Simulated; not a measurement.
Process, species as SMILES: F[Si](F)(F)Cl [chloro(trifluoro)silane] -> F[Si](F)Cl + F atom (the F-Si bond at the site shown breaks; other sites are not compared here)
Geometries: B3LYP-D3(BJ)/def2-TZVP minima from the program. Frequencies are from the program.

Wanted: bond dissociation energy (enthalpy at 298 K, with B3LYP-D3(BJ) rigid-rotor harmonic-oscillator terms), in kcal/mol. Cores are frozen in the correlated levels unless marked. UHF or UKS for open shells. Spin-orbit coupling is left out. No relativistic terms. CBS marks a two-point X^-3 extrapolation of the correlation energy; Hartree-Fock from the larger set. [CCSD(T)-MP2]/basis is that difference in the basis named.

```
level                                                                 program  bond dissociation energy (kcal/mol)  minus last row
-------------------------------------------------------------  --------------  -----------------------------------  --------------
HF/STO-3G                                                             unnamed                                 75.6           -88.5
HF/cc-pV(T+d)Z                                                        unnamed                                123.5           -40.6
SVWN5/def2-TZVPD                                                      unnamed                                178.7            14.6
PBE/def2-TZVPD                                                        unnamed                                155.6            -8.5
BLYP-D3(BJ)/def2-TZVPD                                        unnamed + dftd3                                153.7           -10.4
BLYP/def2-TZVPD                                                       unnamed                                152.8           -11.3
r2SCAN-D4/def2-TZVPD                                          unnamed + dftd4                                156.6            -7.5
B97M-V/def2-TZVPD                                                     unnamed                                160.0            -4.1
r2SCAN0/def2-TZVPD                                                    unnamed                                153.5           -10.6
HSE06-D3(BJ)/def2-TZVPD                                       unnamed + dftd3                                154.3            -9.8
CAM-B3LYP/def2-TZVPD                                                  unnamed                                158.5            -5.6
LC-wPBE-D3(BJ)/def2-TZVPD                                     unnamed + dftd3                                157.7            -6.4
LC-wPBE-D4/def2-TZVPD                                         unnamed + dftd4                                158.2            -5.9
PBE-QIDH/def2-TZVPD                                                   unnamed                                158.1            -6.0
MP2/cc-pV(T+d)Z                                                       unnamed                                166.2             2.1
SCS-MP2/cc-pV(T+d)Z                                                   unnamed                                162.8            -1.3
CCSD/6-31G                                                            unnamed                                110.2           -53.9
CCSD(T)/6-31G                                                         unnamed                                110.9           -53.2
CCSD(T)/cc-pV(D+d)Z                                                   unnamed                                144.9           -19.2
CCSD(T)/cc-pwCVTZ                                                     unnamed                                160.4            -3.7
RI-MP2/CBS(cc-pV(T+d)Z,cc-pV(Q+d)Z)+[CCSD(T)-MP2]/cc-pV(T+d)Z         unnamed                                164.1             0.0
```
